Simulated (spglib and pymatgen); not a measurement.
**FeSbSe: one structure**

```
CELL_PARAMETERS angstrom
      6.20110     0.00000     0.00000
      0.00000     6.09303     0.00000
     -2.46126     0.00000     5.70076
ATOMIC_POSITIONS crystal
  Fe 0.29042 0.99141 0.29781
  Fe 0.70958 0.00859 0.70219
  Fe 0.70958 0.49141 0.20219
  Fe 0.29042 0.50859 0.79781
  Sb 0.14317 0.36210 0.37498
  Sb 0.85683 0.63790 0.62502
  Sb 0.85683 0.86210 0.12502
  Sb 0.14317 0.13790 0.87498
  Se 0.35376 0.63829 0.17194
  Se 0.64624 0.36171 0.82806
  Se 0.64624 0.13829 0.32806
  Se 0.35376 0.86171 0.67194
```

Task: Give it as an XYZ file.

Result: 
```xyz
12
Lattice="6.2011 0.0000 0.0000 0.0000 6.0930 0.0000 -2.4613 0.0000 5.7008" Properties=species:S:1:pos:R:3 pbc="T T T"
Fe     1.0679     6.0407     1.6977
Fe     2.6719     0.0523     4.0030
Fe     3.9025     2.9942     1.1526
Fe    -0.1627     3.0989     4.5481
Sb    -0.0351     2.2063     2.1377
Sb     3.7750     3.8867     3.5631
Sb     5.0056     5.2528     0.7127
Sb    -1.2657     0.8402     4.9881
Se     1.7705     3.8891     0.9802
Se     1.9693     2.2039     4.7206
Se     3.2000     0.8426     1.8702
Se     0.5399     5.2504     3.8306
```

Coordinates from mp-1103256 of the Materials Project (computed, not measured). Analysis: spglib and pymatgen, 0.01 Å.
